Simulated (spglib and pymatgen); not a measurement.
K2Ga3 in I4/mmm

```cif
data_Ga12K8
_chemical_formula_sum 'K8 Ga12'
_space_group_name_H-M_alt 'I4/mmm'
_space_group_IT_number 139
_space_group_name_Hall '-I 4 2'
_cell_length_a 6.09307
_cell_length_b 6.09307
_cell_length_c 14.68874
_cell_angle_alpha 90.000
_cell_angle_beta 90.000
_cell_angle_gamma 90.000
loop_
_atom_site_label
_atom_site_type_symbol
_atom_site_symmetry_multiplicity
_atom_site_Wyckoff_symbol
_atom_site_fract_x
_atom_site_fract_y
_atom_site_fract_z
_atom_site_occupancy
K1 K 4 e 0.00000 0.00000 0.39056 1
K2 K 4 d 0.00000 0.50000 0.25000 1
Ga1 Ga 8 i 0.00000 0.29447 0.00000 1
Ga2 Ga 4 e 0.00000 0.00000 0.13856 1
```

Problem. Decompose the zone-centre vibrations into irreducible representations and say which are IR or Raman active.

Solution. Point group 4/mmm, 10 atoms in the primitive cell, 30 modes. Γ = 3A1g + A2g + 2B1g + B2g + 4Eg + 4A2u + B2u + 5Eu. Acoustic: A2u + Eu. IR active: 3A2u + 4Eu. Raman active: 3A1g + 2B1g + B2g + 4Eg. Silent: A2g + B2u. (Labels as in phonopy's character tables, standard setting.)

Structure: Materials Project mp-568052, relaxed with DFT. (spglib and pymatgen; tolerance 0.01 Å.)
